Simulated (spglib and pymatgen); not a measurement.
## ReHg₂O₅: one structure

Space group P-1 (No. 2); a = 7.951 Å, b = 9.068 Å, c = 9.104 Å, α = 114.25°, β = 90.45°, γ = 102.06°

```tsv
atom	site	symmetry	x	y	z
Re	2i	1	0.0950	0.5396	0.2442
Re	2i	1	0.2798	0.0013	0.6478
Hg	2i	1	0.3733	0.4278	0.6091
Hg	2i	1	0.3054	0.1918	0.3234
Hg	2i	1	0.6570	0.1927	0.0334
Hg	1a	-1	0.0000	0.0000	0.0000
Hg	1e	-1	0.5000	0.5000	0.0000
O	2i	1	0.2035	0.5851	0.0956
O	2i	1	0.5345	0.3821	0.1477
O	2i	1	0.9344	0.0455	0.3149
O	2i	1	0.2521	0.0195	0.0707
O	2i	1	0.9955	0.3269	0.1645
O	2i	1	0.3659	0.2152	0.7520
O	2i	1	0.7073	0.0562	0.5583
O	2i	1	0.0624	0.3474	0.6926
O	2i	1	0.2414	0.5858	0.4084
O	2i	1	0.6015	0.1011	0.2785
```

Primitive lattice vectors (Å):
```
 7.9509   0.0000   0.0000
-1.8944   8.8682   0.0000
-0.0721  -3.8396   8.2545
```

**Question.** Give the reciprocal lattice vectors (with 2π) and the volume of the Brillouin zone.

**Answer.** rows in 1/Å:
```
0.7902  0.1688  0.0854
0.0000  0.7085  0.3296
0.0000  0.0000  0.7612
```

Zone volume 0.4262 Å⁻³.

**Question.** Reduce the Γ-centred 6×6×6 Monkhorst–Pack mesh by symmetry and time reversal: how many points are left?

**Answer.** 112 of 216.

Coordinates from mp-667291 of the Materials Project (computed, not measured). By spglib and pymatgen, symprec 0.01 Å.
